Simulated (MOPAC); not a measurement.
Input file for MOPAC: PM7 on CH6Si2 (SMILES C[Si][SiH3]), a point of a torsion scan.

```
PM7 1SCF PRECISE CHARGE=0 THREADS=1
CH6Si2

C      1.70591011 1    -0.01471591 1     0.16747593 1
Si     0.18305881 1     0.40419306 1    -0.94496498 1
Si     0.42376522 1    -0.71221782 1    -2.93349634 1
H      2.43017483 1    -0.69075141 1    -0.28598997 1
H      2.23391169 1     0.89835011 1     0.43590245 1
H      1.37319127 1    -0.46836810 1     1.09914630 1
H      1.49172811 1    -1.59791436 1    -3.43395815 1
H      0.31812487 1     0.32512509 1    -3.97737592 1
H     -0.79553264 1    -1.53257121 1    -3.06654021 1
```

It printed:

```
*******************************************************************************
 **                                                                           **
 **                              MOPAC v23.2.5                                **
 **                                                                           **
 *******************************************************************************
 ** MOPAC's Digital Object Identifier: https://doi.org/10.5281/zenodo.6511958 **
 **                                                                           **
 ** Please cite the open-source release paper for use of this MOPAC version:  **
 ** J. E. Moussa and J. J. P. Stewart (2026)                                  **
 ** MOPAC: An open-source semiempirical molecular orbital program             **
 ** J. Open Source Softw., 11(119), 8025, https://doi.org/10.21105/joss.08025 **
 *******************************************************************************

                              PM7 CALCULATION RESULTS

 *******************************************************************************
 *  PM7        - The PM7 Hamiltonian to be used
 *
 *
 *
 *                 CHARGE ON SYSTEM = 0
 *
 *
 *
 *  PRECISE    - TIGHTER CRITERIA TO BE USED
 *  1SCF       - DO 1 SCF AND THEN STOP
 *  THREADS=1  - MULTI-THREADING NOT USED
 *  T=         - A TIME OF 172800.0 SECONDS REQUESTED
 *  DUMP=N     - RESTART FILE WRITTEN EVERY 7200.0 SECONDS REQUESTED
 *******************************************************************************
PM7 1SCF PRECISE CHARGE=0 THREADS=1
 CH6Si2

   ATOM   CHEMICAL          X               Y               Z
  NUMBER   SYMBOL      (ANGSTROMS)     (ANGSTROMS)     (ANGSTROMS)

     1       C          1.70591011  *  -0.01471591  *   0.16747593  *
     2      Si          0.18305881  *   0.40419306  *  -0.94496498  *
     3      Si          0.42376522  *  -0.71221782  *  -2.93349634  *
     4       H          2.43017483  *  -0.69075141  *  -0.28598997  *
     5       H          2.23391169  *   0.89835011  *   0.43590245  *
     6       H          1.37319127  *  -0.46836810  *   1.09914630  *
     7       H          1.49172811  *  -1.59791436  *  -3.43395815  *
     8       H          0.31812487  *   0.32512509  *  -3.97737592  *
     9       H         -0.79553264  *  -1.53257121  *  -3.06654021  *



          CARTESIAN COORDINATES

    NO.       ATOM           X           Y           Z

     1         C          1.7059     -0.0147      0.1675
     2        Si          0.1831      0.4042     -0.9450
     3        Si          0.4238     -0.7122     -2.9335
     4         H          2.4302     -0.6908     -0.2860
     5         H          2.2339      0.8984      0.4359
     6         H          1.3732     -0.4684      1.0991
     7         H          1.4917     -1.5979     -3.4340
     8         H          0.3181      0.3251     -3.9774
     9         H         -0.7955     -1.5326     -3.0665

 General Reference for PM7:
 "Optimization of Parameters for Semiempirical Methods VI: More Modifications to the
 NDDO Approximations and Re-optimization of Parameters", J. J. P. Stewart, J. Mol. Mod., 1:32, 19 (2013)
 https://link.springer.com/article/10.1007/s00894-012-1667-x

           Empirical Formula: C H6 Si2  =     9 atoms



      MOLECULAR POINT GROUP   :   Cs


      RHF CALCULATION, NO. OF DOUBLY OCCUPIED LEVELS = 9


 -------------------------------------------------------------------------------
 PM7 1SCF PRECISE CHARGE=0 THREADS=1
 CH6Si2



     1SCF WAS SPECIFIED, SO BFGS WAS NOT USED
     SCF FIELD WAS ACHIEVED


                              PM7 CALCULATION
                                                       MOPAC v23.2.5 Linux




          FINAL HEAT OF FORMATION =         66.17261 KCAL/MOL =     276.86621 KJ/MOL


          COSMO AREA              =        130.88 SQUARE ANGSTROMS
          COSMO VOLUME            =        126.12 CUBIC ANGSTROMS

          IONIZATION POTENTIAL    =          9.087864 EV
          HOMO LUMO ENERGIES (EV) =         -9.088 -0.607
          NO. OF FILLED LEVELS    =          9
          MOLECULAR WEIGHT        =         74.2294         POINT GROUP:  Cs

          MOLECULAR DIMENSIONS (Angstroms)

            Atom       Atom       Distance
            H     8    H     6     5.24537
            H     5    H     9     3.76398
           Si     2    H     7     2.81337


          SCF CALCULATIONS        =          1





   ATOM   CHEMICAL          X               Y               Z
  NUMBER   SYMBOL      (ANGSTROMS)     (ANGSTROMS)     (ANGSTROMS)

     1       C          1.70591011  *  -0.01471591  *   0.16747593  *
     2      Si          0.18305881  *   0.40419306  *  -0.94496498  *
     3      Si          0.42376522  *  -0.71221782  *  -2.93349634  *
     4       H          2.43017483  *  -0.69075141  *  -0.28598997  *
     5       H          2.23391169  *   0.89835011  *   0.43590245  *
     6       H          1.37319127  *  -0.46836810  *   1.09914630  *
     7       H          1.49172811  *  -1.59791436  *  -3.43395815  *
     8       H          0.31812487  *   0.32512509  *  -3.97737592  *
     9       H         -0.79553264  *  -1.53257121  *  -3.06654021  *

                             CARTESIAN COORDINATES

   1    C        1.705910110    -0.014715910     0.167475930
   2   Si        0.183058810     0.404193060    -0.944964980
   3   Si        0.423765220    -0.712217820    -2.933496340
   4    H        2.430174830    -0.690751410    -0.285989970
   5    H        2.233911690     0.898350110     0.435902450
   6    H        1.373191270    -0.468368100     1.099146300
   7    H        1.491728110    -1.597914360    -3.433958150
   8    H        0.318124870     0.325125090    -3.977375920
   9    H       -0.795532640    -1.532571210    -3.066540210


           Empirical Formula: C H6 Si2  =     9 atoms



      MOLECULAR POINT GROUP   :   Cs


                  EIGENVALUES
 -25.35630 -18.95557 -14.24995 -14.10356 -13.41547 -12.57532 -12.49177 -10.83996
  -9.08786  -0.60744   0.62495   2.26774   2.38956   3.11687   5.57892   5.62000
   6.94107   7.85559  19.13352  19.46006  20.19067  20.39662  20.59844  22.76533
  23.09255  23.54711  23.77896  24.57702


              NET ATOMIC CHARGES AND DIPOLE CONTRIBUTIONS

  ATOM NO.   TYPE          CHARGE      No. of ELECS.   s-Pop       p-Pop       d-Pop
    1          C          -0.681138        4.6811     1.05146     3.62968
    2         Si           0.179140        3.8209     1.16061     2.58439     0.07586
    3         Si          -0.083205        4.0832     0.90916     3.08089     0.09315
    4          H           0.163774        0.8362     0.83623
    5          H           0.175809        0.8242     0.82419
    6          H           0.175874        0.8241     0.82413
    7          H           0.015315        0.9847     0.98468
    8          H           0.027250        0.9728     0.97275
    9          H           0.027181        0.9728     0.97282
 DIPOLE           X         Y         Z       TOTAL
 POINT-CHG.    -0.587     0.225    -0.291     0.693
 HYBRID         2.244    -1.188     0.417     2.573
 SUM            1.657    -0.963     0.127     1.920


          ATOMIC ORBITAL ELECTRON POPULATIONS

     Atom    s        px        py        pz      x^2-y^2     xz        z^2       yz        xy
    1  C   1.05146   1.21274   1.18600   1.23094
    2 Si   1.16061   1.11969   0.68077   0.78393   0.01179   0.02086   0.01724   0.01514   0.01083
    3 Si   0.90916   1.01865   1.01875   1.04349   0.00859   0.00951   0.01640   0.02885   0.02980
    4  H   0.83623
    5  H   0.82419
    6  H   0.82413
    7  H   0.98468
    8  H   0.97275
    9  H   0.97282

 **********************
 *                    *
 * JOB ENDED NORMALLY *
 *                    *
 **********************




 == MOPAC DONE ==
```

The run finished.

Cost: very roughly 0.03 core-seconds.
